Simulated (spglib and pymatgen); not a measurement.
Data:

```
CELL_PARAMETERS angstrom
      4.06930    -8.05757     0.00000
      4.06930     8.05757     0.00000
     -0.69360     0.00000     3.49657
ATOMIC_POSITIONS crystal
  Ca 0.55190 0.32650 0.72250
  Ca 0.32650 0.55190 0.72250
  Ca 0.24290 0.87910 0.05110
  Ca 0.87910 0.24290 0.05110
  Y  0.79890 0.79890 0.39460
  B  0.17150 0.17150 0.09530
  B  0.55320 0.94160 0.47660
  B  0.94160 0.55320 0.47660
  O  0.74200 0.02620 0.47400
  O  0.02620 0.74200 0.47400
  O  0.62800 0.62800 0.81560
  O  0.33270 0.18370 0.14310
  O  0.18370 0.33270 0.14310
  O  0.99740 0.99740 0.00040
  O  0.49670 0.03470 0.67100
  O  0.03470 0.49670 0.67100
  O  0.41800 0.76160 0.27920
  O  0.76160 0.41800 0.27920
```

Task: Determine the space group and list the independent atoms.

Result: Monoclinic, point group m, Pearson symbol mS36; the primitive cell holds 18 atoms. Sites, in one of the equivalent choices of origin:

Space group Cm (No. 8); a = 8.1386 Å, b = 16.1151 Å, c = 3.5647 Å, α = γ = 90.00°, β = 101.22°

```csv
atom,site,symmetry,x,y,z
Ca,4b,1,0.0608,0.3873,0.2775
Ca,4b,1,0.4390,0.3181,0.9489
Y,2a,m,0.2011,0.0000,0.6054
B,2a,m,0.3285,0.5000,0.9047
B,4b,1,0.2526,0.1942,0.5234
O,4b,1,0.1159,0.1421,0.5260
O,2a,m,0.3720,0.0000,0.1844
O,4b,1,0.2418,0.4255,0.8569
O,2a,m,0.0026,0.0000,0.9996
O,4b,1,0.2343,0.2690,0.3290
O,4b,1,0.4102,0.1718,0.7208
```

The structure is the DFT-relaxed one (GGA, GGA+U or r2SCAN) of Materials Project entry mp-1214020. Worked out with spglib and pymatgen to 0.01 Å.
